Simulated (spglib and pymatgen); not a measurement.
**ReWO6: a form to analyse**

```yaml
crystal:
  lattice:
    - [0.00000, 3.83263, 3.83263]
    - [3.83263, 0.00000, 3.83263]
    - [3.83263, 3.83263, 0.00000]
  atoms:
    - { symbol: Re, position: [0.50000, 0.50000, 0.50000] }
    - { symbol: W, position: [0.00000, 0.00000, 0.00000] }
    - { symbol: O, position: [0.74698, 0.74698, 0.25302] }
    - { symbol: O, position: [0.25302, 0.25302, 0.74698] }
    - { symbol: O, position: [0.25302, 0.74698, 0.74698] }
    - { symbol: O, position: [0.74698, 0.25302, 0.25302] }
    - { symbol: O, position: [0.74698, 0.25302, 0.74698] }
    - { symbol: O, position: [0.25302, 0.74698, 0.25302] }
```

Give the reciprocal lattice vectors (with 2π) and the volume of the Brillouin zone.

rows in 1/Å:
```
-0.8197   0.8197   0.8197
 0.8197  -0.8197   0.8197
 0.8197   0.8197  -0.8197
```

Zone volume 2.203 Å⁻³.

Reduce the Γ-centred 8×8×8 Monkhorst–Pack mesh by symmetry and time reversal: how many points are left?

29 of 512.

Which high-symmetry points and path would a band plot use?

This is not unique; one that fits is the path of Hinuma et al. (seekpath, lattice type cF2): Γ–X, X–U, K–Γ, Γ–L, L–W, W–X.

```csv
point,k1,k2,k3
Γ,0.0000,0.0000,0.0000
X,0.5000,0.0000,0.5000
U,0.6250,0.2500,0.6250
K,0.3750,0.3750,0.7500
L,0.5000,0.5000,0.5000
W,0.5000,0.2500,0.7500
```

The structure is the DFT-relaxed one (GGA, GGA+U or r2SCAN) of Materials Project entry mp-1404693. Analysis: spglib and pymatgen, 0.01 Å.
